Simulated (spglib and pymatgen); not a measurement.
Simulated powder pattern, Co Kα, λ = 1.79026 Å (kinematic, ideal powder, no thermal factors, no anomalous dispersion; the 14 strongest lines at most, above 1 %, up to 2θ = 90°):

```json
[
 {"2θ (°)": "36.56", "I/Imax (%)": "29"},
 {"2θ (°)": "36.65", "I/Imax (%)": "24"},
 {"2θ (°)": "38.44", "I/Imax (%)": "23"},
 {"2θ (°)": "41.77", "I/Imax (%)": "14"},
 {"2θ (°)": "43.54", "I/Imax (%)": "46"},
 {"2θ (°)": "44.07", "I/Imax (%)": "100"},
 {"2θ (°)": "45.69", "I/Imax (%)": "29"},
 {"2θ (°)": "48.32", "I/Imax (%)": "17"},
 {"2θ (°)": "48.62", "I/Imax (%)": "24"},
 {"2θ (°)": "70.97", "I/Imax (%)": "7.8"},
 {"2θ (°)": "74.04", "I/Imax (%)": "25"},
 {"2θ (°)": "76.27", "I/Imax (%)": "13"},
 {"2θ (°)": "77.15", "I/Imax (%)": "24"},
 {"2θ (°)": "77.87", "I/Imax (%)": "26"}
]
```

Task: Pick the candidate that matches the pattern.
A) HfSiOs, Ima2 (No. 46), a = 7.3746 Å, b = 11.4241 Å, c = 6.6335 Å, α = β = γ = 90.00°
B) HfFeSi2, Immm (No. 71), a = 5.1036 Å, b = 7.6566 Å, c = 16.8402 Å, α = β = γ = 90.00°
C) Hf10SiMo3, P6₃/mmc (No. 194), a = b = 8.6976 Å, c = 8.7485 Å, α = β = 90.00°, γ = 120.00°
D) Tb2Si4Mo3, P2₁/c (No. 14), a = 6.8566 Å, b = 6.9199 Å, c = 6.7484 Å, α = γ = 90.00°, β = 108.87°

Result: C, Hf10SiMo3, P6₃/mmc (No. 194), a = b = 8.6976 Å, c = 8.7485 Å, α = β = 90.00°, γ = 120.00°

Other candidates: HfSiOs, DFT-relaxed, Materials Project mp-1189249; Tb2Si4Mo3, DFT-relaxed, Materials Project mp-1190079; HfFeSi2, DFT-relaxed, Materials Project mp-28378.

Coordinates from mp-1194467 of the Materials Project (computed, not measured). (spglib and pymatgen; tolerance 0.01 Å.)
